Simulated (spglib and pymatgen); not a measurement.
Total pair distribution g(r) of the ideal crystal, all pairs weighted alike, broadened by a Gaussian of σ = 0.08 Å:

```
r (Å) | g(r)
      2.2 |  0.00
      2.3 |  0.01
      2.4 | # 0.10
      2.5 | #### 0.43
      2.6 | ####### 0.83
      2.7 | ############ 1.30
      2.8 | ###################### 2.46
      2.9 | ############################## 3.33
      3.0 | ########################### 2.99
      3.1 | ################## 1.99
      3.2 | ######## 0.92
      3.3 | ############# 1.42
      3.4 | ############# 1.42
      3.5 | ####### 0.73
      3.6 | ######### 0.96
      3.7 | ########## 1.10
      3.8 | ###### 0.72
      3.9 | ######### 0.97
      4.0 | ######### 0.96
      4.1 | ###### 0.63
      4.2 | ##### 0.58
      4.3 | ######## 0.87
      4.4 | ####### 0.81
      4.5 | ### 0.39
      4.6 | ## 0.21
      4.7 | #### 0.42
      4.8 | ###### 0.61
      4.9 | ###### 0.64
      5.0 | ######### 1.04
      5.1 | ########### 1.25
      5.2 | ######### 0.97
      5.3 | ######### 1.01
      5.4 | ################# 1.87
      5.5 | ################## 2.00
      5.6 | ############ 1.31
      5.7 | ######### 1.05
      5.8 | ######### 1.01
      5.9 | ########## 1.16
      6.0 | ############ 1.32
```

Question: To which candidate does the pair distribution belong?
(A) Tm2NiGe6, Amm2 (No. 38), a = 4.0208 Å, b = 3.9967 Å, c = 21.2150 Å, α = β = γ = 90.00°
(B) Li4Ge9O20, C2 (No. 5), a = 12.3793 Å, b = 7.9299 Å, c = 7.5152 Å, α = γ = 90.00°, β = 90.49°
(C) Li(TmGe)4, Pnma (No. 62), a = 7.0225 Å, b = 14.4334 Å, c = 7.5753 Å, α = β = γ = 90.00°
(D) LiTmO2, I4₁/amd, origin choice 1 (No. 141), a = b = 4.3600 Å, c = 10.0618 Å, α = β = γ = 90.00°

Answer: C, Li(TmGe)4, Pnma (No. 62), a = 7.0225 Å, b = 14.4334 Å, c = 7.5753 Å, α = β = γ = 90.00°

Other candidates: LiTmO2, DFT-relaxed, Materials Project mp-754237; Tm2NiGe6, DFT-relaxed, Materials Project mp-1205942; Li4Ge9O20, DFT-relaxed, Materials Project mp-28016.

Coordinates from mp-1211496 of the Materials Project (computed, not measured). (spglib and pymatgen; tolerance 0.01 Å.)
